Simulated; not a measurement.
## PtS2: one structure

Space group Fm-3m (No. 225); a = b = c = 5.9715 Å, α = β = γ = 90.00°

```
atom  site  symmetry       x       y       z
----  ----  --------  ------  ------  ------
Pt      4a      m-3m  0.0000  0.0000  0.0000
S       8c      -43m  0.2500  0.2500  0.2500
```

**Question.** Compute the powder pattern for Cu Kα radiation (λ = 1.54184 Å).

**Answer.** Simulated powder pattern, Cu Kα, λ = 1.54184 Å (kinematic, ideal powder, no thermal factors, no anomalous dispersion; the 30 strongest lines at most, above 1 %, up to 2θ = 90°):

```tsv
2θ (°)	I/Imax (%)	hkl
25.84	100	(111)
29.93	22	(200)
42.83	70	(220)
50.70	50	(311)
53.13	6.9	(222)
62.18	12	(400)
68.49	20	(331)
70.53	9.2	(420)
78.46	24	(422)
84.26	16	(511)+(333)
```

The structure was relaxed: PBE, not spin-polarised, no dispersion term. This is a model phase: the elements were set into a structure type, and it need not exist. (spglib and pymatgen; tolerance 0.01 Å.)
